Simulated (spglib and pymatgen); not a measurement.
Cs$_{2}$TlBiF$_{6}$ in Fm-3m

Space group Fm-3m (No. 225); a = 9.7705 Å, b = 9.7705 Å, c = 9.7705 Å, α = 90.00°, β = 90.00°, γ = 90.00°

```
atom  site  symmetry       x       y       z
----  ----  --------  ------  ------  ------
Cs      8c      -43m  0.2500  0.2500  0.2500
Tl      4b      m-3m  0.5000  0.5000  0.5000
Bi      4a      m-3m  0.0000  0.0000  0.0000
F      24e      4m.m  0.0000  0.0000  0.2305
```

Task: List all atoms of the conventional cell.

Result: 40 atoms, in fractional coordinates:

```csv
atom,x,y,z
Cs,0.2500,0.2500,0.2500
Cs,0.2500,0.2500,0.7500
Cs,0.2500,0.7500,0.2500
Cs,0.2500,0.7500,0.7500
Cs,0.7500,0.2500,0.2500
Cs,0.7500,0.2500,0.7500
Cs,0.7500,0.7500,0.2500
Cs,0.7500,0.7500,0.7500
Tl,0.0000,0.0000,0.5000
Tl,0.0000,0.5000,0.0000
Tl,0.5000,0.0000,0.0000
Tl,0.5000,0.5000,0.5000
Bi,0.0000,0.0000,0.0000
Bi,0.0000,0.5000,0.5000
Bi,0.5000,0.0000,0.5000
Bi,0.5000,0.5000,0.0000
F,0.0000,0.0000,0.2305
F,0.0000,0.0000,0.7695
F,0.0000,0.2305,0.0000
F,0.0000,0.2695,0.5000
F,0.0000,0.5000,0.2695
F,0.0000,0.5000,0.7305
F,0.0000,0.7305,0.5000
F,0.0000,0.7695,0.0000
F,0.2305,0.0000,0.0000
F,0.2305,0.5000,0.5000
F,0.2695,0.0000,0.5000
F,0.2695,0.5000,0.0000
F,0.5000,0.0000,0.2695
F,0.5000,0.0000,0.7305
F,0.5000,0.2305,0.5000
F,0.5000,0.2695,0.0000
F,0.5000,0.5000,0.2305
F,0.5000,0.5000,0.7695
F,0.5000,0.7305,0.0000
F,0.5000,0.7695,0.5000
F,0.7305,0.0000,0.5000
F,0.7305,0.5000,0.0000
F,0.7695,0.0000,0.0000
F,0.7695,0.5000,0.5000
```

Coordinates from mp-557664 of the Materials Project (computed, not measured). (spglib and pymatgen; tolerance 0.01 Å.)
